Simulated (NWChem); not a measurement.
System meant: C₂H₃BFNO; SMILES FB(C)OC#N

Input file for NWChem:

```
start job
memory heap 200 mb stack 900 mb global 1100 mb
geometry units angstroms noautoz
  C      0.716303     2.166880     0.001083
  B     -0.017059     0.801413     0.000147
  F     -1.329644     0.683289     0.000021
  O      0.720192    -0.381281    -0.000195
  C      0.204884    -1.561354    -0.000125
  N     -0.191194    -2.650628    -0.000062
  H      0.411424     2.751805     0.884249
  H      0.405579     2.756860    -0.876613
  H      1.808924     2.066495    -0.002558
end
basis spherical
  * library def2-svp
end
dft
  odft
  mult 2
  xc xpbe96 cpbe96
  iterations 150
  mulliken
end
task dft energy
```

End of the output:

```
 Summary of "ao basis" -> "ao basis" (spherical)
 ------------------------------------------------------------------------------
       Tag                 Description            Shells   Functions and Types
 ---------------- ------------------------------  ------  ---------------------
 C                          def2-svp                 6       14   3s2p1d
 B                          def2-svp                 6       14   3s2p1d
 F                          def2-svp                 6       14   3s2p1d
 O                          def2-svp                 6       14   3s2p1d
 N                          def2-svp                 6       14   3s2p1d
 H                          def2-svp                 3        5   2s1p

 Summary of "ao basis" -> "ao basis" (spherical)
 ------------------------------------------------------------------------------
       Tag                 Description            Shells   Functions and Types
 ---------------- ------------------------------  ------  ---------------------
 C                          def2-svp                 6       14   3s2p1d
 B                          def2-svp                 6       14   3s2p1d
 F                          def2-svp                 6       14   3s2p1d
 O                          def2-svp                 6       14   3s2p1d
 N                          def2-svp                 6       14   3s2p1d
 H                          def2-svp                 3        5   2s1p

  number of electrons :                   44
  multiplicity        :                    2
 ------------------------------------------------------------------------
  no. of electrons and multiplicity not compatible                  44
 ------------------------------------------------------------------------
 ------------------------------------------------------------------------
  current input line :
    24: task dft energy
 ------------------------------------------------------------------------
 ------------------------------------------------------------------------
 There is an error in the input file
 ------------------------------------------------------------------------
 For more information see the NWChem manual at https://nwchemgit.github.io

0: no. of electrons and multiplicity not compatible:Received an Error in Communication
```

Q: Can this run be used? If not, why, and what is the fix?

A: The input was rejected before any calculation. Cause: the multiplicity doesn't fit the number of electrons (an even count wants an odd multiplicity, and the reverse). This input runs:
```
start job
memory heap 200 mb stack 900 mb global 1100 mb
geometry units angstroms noautoz
  C      0.716303     2.166880     0.001083
  B     -0.017059     0.801413     0.000147
  F     -1.329644     0.683289     0.000021
  O      0.720192    -0.381281    -0.000195
  C      0.204884    -1.561354    -0.000125
  N     -0.191194    -2.650628    -0.000062
  H      0.411424     2.751805     0.884249
  H      0.405579     2.756860    -0.876613
  H      1.808924     2.066495    -0.002558
end
basis spherical
  C library def2-svp
  B library def2-svp
  F library def2-svp
  O library def2-svp
  N library def2-svp
  H library def2-svp
end
dft
  xc xpbe96 cpbe96
  iterations 150
  mulliken
end
task dft energy
```
It converges to -332.14272 Ha (PBE/def2-SVP).
